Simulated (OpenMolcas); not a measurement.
System: Co3+ on the Zr site of ZrO2 (host space group P21/c, cell from Materials Project; site symmetry 1, 7 O neighbours at 2.05 Å on average after a typed radial shift of -0.11 Å), as a cluster of the dopant and its first shell in 69 model-potential ions and 698 point charges fitted to the lattice potential, without relaxation or charge compensation.

```xyz
8

Co     0.0000     0.0000     0.0000
O      1.1196    -1.4405    -0.6669
O      1.6393     1.0302     0.2656
O     -0.6221     1.4106    -1.3401
O      0.7087    -0.6151     1.8226
O     -1.4967    -1.0670     0.9381
O     -1.0845    -0.9954    -1.5572
O     -1.0389     1.4880     1.1539
```

Lowest spin-free states from SA-CASSCF(6,5) on the 3d orbitals, ANO-RCC-VDZP, scalar-relativistic DKH2, RICD integrals (OpenMolcas):

```json
[
 {"state": "quintet (non-degenerate)", "orbital degeneracy": "1", "energy (cm⁻¹)": "0.0"},
 {"state": "quintet (non-degenerate)", "orbital degeneracy": "1", "energy (cm⁻¹)": "122"},
 {"state": "quintet (non-degenerate)", "orbital degeneracy": "1", "energy (cm⁻¹)": "3430"},
 {"state": "quintet (non-degenerate)", "orbital degeneracy": "1", "energy (cm⁻¹)": "8340"},
 {"state": "quintet (non-degenerate)", "orbital degeneracy": "1", "energy (cm⁻¹)": "10850"},
 {"state": "triplet (non-degenerate)", "orbital degeneracy": "1", "energy (cm⁻¹)": "14560"},
 {"state": "triplet (non-degenerate)", "orbital degeneracy": "1", "energy (cm⁻¹)": "17180"},
 {"state": "triplet (non-degenerate)", "orbital degeneracy": "1", "energy (cm⁻¹)": "17990"},
 {"state": "triplet (non-degenerate)", "orbital degeneracy": "1", "energy (cm⁻¹)": "20200"}
]
```

Q: What ligand-field and repulsion parameters go with these states?

A: 
* **B (Racah)**: 1210 cm⁻¹
* **C (Racah)**: 4548 cm⁻¹
* **One-electron ligand-field levels**: 0, 197, 3650, 9140, 11830 cm⁻¹

The parameters are least-squares fits to the active-space integrals of the highest spin's orbitals (rms remainder 791 cm⁻¹), not to the state energies.

No ligand orbital and no second metal shell is active in the minimal space. All energies are vertical, at one fixed geometry that need not be a minimum. CASSCF on this space leaves out dynamic correlation. The levels of theory run here disagree on the lowest spin (CASSCF quintet, SC-NEVPT2 singlet), so these runs don't settle the ground state.
